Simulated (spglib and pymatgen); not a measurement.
Simulated powder pattern, Co Kα, λ = 1.79026 Å (kinematic, ideal powder, no thermal factors, no anomalous dispersion; the 14 strongest lines at most, above 1 %, up to 2θ = 90°):

```
2θ (°)  I/Imax (%)
------  ----------
13.72           33
16.80           33
23.18           71
24.48           81
28.17          100
33.97           50
37.26           85
42.31           17
43.09           31
58.25           25
61.77           20
68.25           20
72.95           15
75.14           18
```

Q: Pick the candidate that matches the pattern.
A. CaFeSn(PO4)3, R3c, hexagonal axes (No. 161), a = b = 8.6294 Å, c = 21.9890 Å, α = β = 90.00°, γ = 120.00°
B. MnFe2Sb2(PO4)6, R-3, hexagonal axes (No. 148), a = b = 8.5517 Å, c = 21.9269 Å, α = β = 90.00°, γ = 120.00°
C. CaTiFe(PO4)3, R3c, hexagonal axes (No. 161), a = b = 8.6638 Å, c = 21.9409 Å, α = β = 90.00°, γ = 120.00°
D. CaFe2Sb2(PO4)6, R-3, hexagonal axes (No. 148), a = b = 8.4436 Å, c = 22.4779 Å, α = β = 90.00°, γ = 120.00°

A: D, CaFe2Sb2(PO4)6, R-3, hexagonal axes (No. 148), a = b = 8.4436 Å, c = 22.4779 Å, α = β = 90.00°, γ = 120.00°

Other candidates: MnFe2Sb2(PO4)6, DFT-relaxed, Materials Project mp-725423; CaFeSn(PO4)3, DFT-relaxed, Materials Project mp-743601; CaTiFe(PO4)3, DFT-relaxed, Materials Project mp-39160.

Coordinates from mp-698695 of the Materials Project (computed, not measured). (spglib and pymatgen; tolerance 0.01 Å.)
